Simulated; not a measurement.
Output of an unnamed-code run (abridged):

```
WARN dft: RAYON_NUM_THREADS=1 ignored (pool sized by the plan → 1); use --threads N
Pseudopotentials: kind: paw
Pseudopotential: Ca, paw, valence charge 10
Pseudopotential: Pb, paw, valence charge 14
Pseudopotential: F, paw, valence charge 7
Crystal: 8 atoms, lattice volume = 160.906 Å³
Basis set: ecut = 420.4159175005146 eV, 3143 PW (Γ), exchange–correlation on 90×90×90 points (8 copies of the dense FFT grid, shifted against one another)
Bands: 41, of which v1, the nominal top of the filled ones, is band 33 counted from 1 (32 counted from 0)
Symmetry: 1 space group operations
Space group: P1 (ITA 1), of the structure as read, at distance tolerance 5.4e-5 Å
k-points: 14 of 27 (time reversal used)
PAW frozen core: Ca, regenerated for the run's functional, and the local potential with it
PAW frozen core: Pb, regenerated for the run's functional, and the local potential with it
PAW frozen core: F, regenerated for the run's functional, and the local potential with it
Initial density: superposition of atomic densities (chi_scale 0.1, normalization cell, long waves kept (reshape's long-wave potential 0.03 eV rms))
Initial wavefunctions: pseudopotential atomic-orbital guess
Eigensolver: davidson
Functional: x = pbesol(κ = 0.804, μ = 0.12345679012345678), c = pbesol(β = 0.046)
SCF iter   1: F=—  HF=-18363.253794 eV  |F-HF|=—  |Δ(HF+E_count)|=         —  Δρ=8.94e-2  dr2=1.53e1  ethr=3.10e-3  ⟨swp⟩=10.8  Hψ=3187  notcnv=0
all-band conjugate gradients solve this SCF's bands
preconditioner: auto → Resta (q_TF=auto, 2.352 Å⁻¹)
SCF iter   2: F=—  HF=-18358.922551 eV  |F-HF|=—  |Δ(HF+E_count)|=    4.33e0  Δρ=3.40e-2  dr2=2.15e0  ethr=3.10e-3  ⟨swp⟩=4.0  Hψ=1325  notcnv=0  defer=40
SCF iter   3: F=—  HF=-18358.295148 eV  |F-HF|=—  |Δ(HF+E_count)|=   6.27e-1  Δρ=1.60e-2  dr2=4.56e-1  ethr=3.10e-3  ⟨swp⟩=3.3  Hψ=902  notcnv=0  defer=40
SCF iter   4: F=—  HF=-18358.161996 eV  |F-HF|=—  |Δ(HF+E_count)|=   1.33e-1  Δρ=4.42e-3  dr2=6.79e-2  ethr=6.91e-4  ⟨swp⟩=4.4  Hψ=1315  notcnv=0  defer=30
SCF iter   5: F=—  HF=-18358.164406 eV  |F-HF|=—  |Δ(HF+E_count)|=   2.41e-3  Δρ=2.03e-3  dr2=7.98e-3  ethr=1.03e-4  ⟨swp⟩=3.4  Hψ=1168  notcnv=0  defer=30
SCF iter   6: F=—  HF=-18358.171107 eV  |F-HF|=—  |Δ(HF+E_count)|=   6.70e-3  Δρ=1.91e-3  dr2=4.01e-3  ethr=1.21e-5  ⟨swp⟩=3.0  Hψ=1151  notcnv=0  defer=30
SCF iter   7: F=—  HF=-18358.171563 eV  |F-HF|=—  |Δ(HF+E_count)|=   4.56e-4  Δρ=5.17e-4  dr2=4.49e-4  ethr=6.08e-6  ⟨swp⟩=3.0  Hψ=1133  notcnv=0  defer=30
SCF iter   8: F=—  HF=-18358.172549 eV  |F-HF|=—  |Δ(HF+E_count)|=   9.86e-4  Δρ=2.22e-4  dr2=6.27e-5  ethr=6.81e-7  ⟨swp⟩=3.0  Hψ=924  notcnv=0  defer=30
SCF iter   9: F=—  HF=-18358.172713 eV  |F-HF|=—  |Δ(HF+E_count)|=   1.64e-4  Δρ=1.54e-4  dr2=2.47e-5  ethr=9.50e-8  ⟨swp⟩=2.0  Hψ=1060  notcnv=0  defer=30
SCF iter  10: F=—  HF=-18358.172713 eV  |F-HF|=—  |Δ(HF+E_count)|=   1.12e-7  Δρ=2.47e-5  dr2=9.16e-7  ethr=3.74e-8  ⟨swp⟩=2.0  Hψ=886  notcnv=0  defer=30
SCF iter  11: F=-18358.172714 eV  HF=-18358.172714 eV  |F-HF|=5.35e-8  |Δ(HF+E_count)|=   1.27e-6  Δρ=8.91e-6  dr2=7.86e-8  ethr=1.52e-10  ⟨swp⟩=12.8  Hψ=3312  notcnv=0
SCF 1 converged in 11 iterations: F = -18358.172714 eV  dr2 = 7.86e-8
SCF converged after 11 iterations
Free energy (F): -18358.172714 eV
Harris-Foulkes:  -18358.172714 eV  (|F-HF|=5.35e-8)
Internal energy: -18358.172714 eV  (E = F + TS)
E sigma→0 (E₀):  -18358.172714 eV
Fermi energy:    0.494789 eV
--- Per-component energies (eV) ---
  E_band       = -672.997955
  E_kinetic    = 1729.336455
  E_local      = -7324.811497  (includes V_loc(G=0)·N_el)
  E_nonlocal   = 933.434189
  E_hartree    = 2832.797622
  E_xc         = -776.385767
  E_vxc        = -872.009129  (∫ρ·V_xc dr)
  E_paw        = -12292.118672  (= ΣΔE_a)
  E_vpaw       = -804.538658  (= ΣTr[D̂ρ^β])
  E_aug_tail   = 0.004126  (compensation charges beyond the density's cutoff)
  E_ewald      = -3460.864791
  E_core_change = 0.435621  (= ΣΔE_core)
  E_smearing   = -0.000000  (= −TS)
  E_closure    = -0.000000  (closes the sum)
  Σ components = -18358.172714   (vs F -18358.172714, Δ=0.00e0)
--- Forces (eV/Å), atoms counted from 1 ---
  atom   1  Ca    -0.03598974    -0.00067927     0.21710347
  atom   2  Pb     0.54167741     0.72654283    -1.29895448
  atom   3  F      0.02492284    -0.00145316     0.44836896
  atom   4  F     -0.02216050     0.01973387     0.67259833
  atom   5  F     -0.21067115     0.03636423     0.02683825
  atom   6  F     -0.30028057    -0.03013889    -0.02262316
  atom   7  F      0.03413439    -0.04887011    -0.03066382
  atom   8  F     -0.03166619    -0.70152791    -0.01268320
  max |Σ_I F_I| component: 3.35e-5 eV/Å
--- Stress (GPa, compression-positive) ---
       -0.314537      -0.081041      -0.009478
       -0.081041      -0.927263       0.035208
       -0.009478       0.035208       0.177575
  P = ⅓ Tr σ = -0.3547 GPa (-3.547 kbar)
  The stress holds the Pulay correction. Without it, at fixed plane waves, as pw.x and ABINIT print it: P = -0.6299 GPa
--- Band table (eV; the first three rows and the last of 14) ---
  k-point 0: bands = ["-36.8234", "-21.5540", "-21.3085", "-21.2067", "-21.0111", "-20.8866", "-20.8390", "-17.7302", "-17.7147", "-17.6664", "-14.8354", "-14.8281", "-14.8226", "-14.5108", "-14.4967", "-7.3424", "-3.8902", "-3.8458", "-3.7497", [...]
  k-point 1: bands = ["-36.8234", "-21.5973", "-21.3873", "-21.2844", "-20.9005", "-20.8001", "-20.7552", "-17.7922", "-17.7698", "-17.7269", "-14.8349", "-14.8277", "-14.8221", "-14.4506", "-14.4388", "-7.1320", "-4.1259", "-4.0708", "-3.9738", [...]
  k-point 2: bands = ["-36.8234", "-21.5955", "-21.3924", "-21.2822", "-20.8953", "-20.8035", "-20.7558", "-17.7888", "-17.7749", "-17.7251", "-14.8349", "-14.8276", "-14.8222", "-14.4513", "-14.4382", "-7.1313", "-4.1528", "-4.0341", "-3.9835", [...]
  k-point 13: bands = ["-36.8233", "-21.5923", "-21.3243", "-21.2651", "-21.0097", "-20.8005", "-20.7623", "-17.7871", "-17.7274", "-17.7120", "-14.8345", "-14.8276", "-14.8217", "-14.4903", "-14.4460", "-7.1630", "-4.1064", "-3.9604", "-3.7492", [...]
```

The structure:

```xyz
8
Lattice="0.0000 4.3170 4.3170 4.3170 0.0000 4.3170 4.3170 4.3170 0.0000" Properties=species:S:1:pos:R:3 pbc="T T T"
Ca     4.3174     4.3163     4.2932
Pb    -0.0146    -0.0193     0.0293
F      4.3122     4.3270     6.5480
F      4.3288     4.2928     2.0511
F      6.5653     4.2928     4.2906
F      2.0829     4.3457     4.3230
F      4.3134     6.5474     4.3320
F      4.3136     2.1162     4.3516
```

Q: What input produced this log?

A: Other spellings and defaults could give the same log, and not every line can be read from it. The input that was run (DFT, PBEsol, plane waves, PAW files made with PBE):

Input for the unnamed code:
```yaml
# CaPbF6
crystal:
  lattice:
    - [0.000000, 4.316985, 4.316985]
    - [4.316985, 0.000000, 4.316985]
    - [4.316985, 4.316985, 0.000000]
  atoms:
    - { symbol: Ca, position_ang: [4.317404, 4.316325, 4.293198] }
    - { symbol: Pb, position_ang: [-0.014635, -0.019267, 0.029343] }
    - { symbol: F, position_ang: [4.312202, 4.326957, 6.548046] }
    - { symbol: F, position_ang: [4.328805, 4.292788, 2.051090] }
    - { symbol: F, position_ang: [6.565254, 4.292810, 4.290565] }
    - { symbol: F, position_ang: [2.082945, 4.345689, 4.323007] }
    - { symbol: F, position_ang: [4.313359, 6.547411, 4.332047] }
    - { symbol: F, position_ang: [4.313562, 2.116186, 4.351603] }
basis:
  ecutwfc: 30.9 Ry
kpoints:
  mp_grid: { grid: [3, 3, 3] }
hamiltonian:
  xc: pbesol
  pseudopotentials: { paw: { folder: ./paw }, kind: paw }
scf:
  occupations: { method: fermi_dirac, width: 0.0007 Ry }
output:
  forces: true
  eigenvalues: true
  stress: true
```

The starting cell comes from a database of computed structures (which also holds hypothetical and non-ambient phases and stackings), without a prior relaxation at this level. Its atoms were displaced at random from the sites of space group no. 225. Spin-orbit coupling is off. Forces in this geometry exceed 1 eV/Å. The unnamed code's pressure includes its estimate of the finite-basis (Pulay) stress.

The unnamed code is an electronic-structure program.
